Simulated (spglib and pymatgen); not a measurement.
```cif
data_Co8Hf12Si12
_chemical_formula_sum 'Hf12 Co8 Si12'
_space_group_name_H-M_alt 'Cmcm'
_space_group_IT_number 63
_space_group_name_Hall '-C 2c 2'
_cell_length_a 3.83501
_cell_length_b 9.90770
_cell_length_c 12.75175
_cell_angle_alpha 90.000
_cell_angle_beta 90.000
_cell_angle_gamma 90.000
loop_
_atom_site_label
_atom_site_type_symbol
_atom_site_symmetry_multiplicity
_atom_site_Wyckoff_symbol
_atom_site_fract_x
_atom_site_fract_y
_atom_site_fract_z
_atom_site_occupancy
Hf1 Hf 8 f 0.00000 0.07511 0.11740 1
Hf2 Hf 4 c 0.00000 0.36491 0.25000 1
Co1 Co 8 f 0.00000 0.21795 0.58262 1
Si1 Si 8 f 0.00000 0.38895 0.04090 1
Si2 Si 4 c 0.00000 0.66478 0.25000 1
```

Q: How many optical modes are there at Γ, of which symmetry, and which show in IR and Raman spectra?

A: Point group mmm, 16 atoms in the primitive cell, 48 modes. Γ = 8Ag + 5B1g + 3B2g + 8B3g + 3Au + 8B1u + 8B2u + 5B3u. Acoustic: B1u + B2u + B3u. IR active: 7B1u + 7B2u + 4B3u. Raman active: 8Ag + 5B1g + 3B2g + 8B3g. Silent: 3Au. (Labels as in phonopy's character tables, standard setting.)

The structure is the DFT-relaxed one (GGA, GGA+U or r2SCAN) of Materials Project entry mp-1188987. (spglib and pymatgen; tolerance 0.01 Å.)
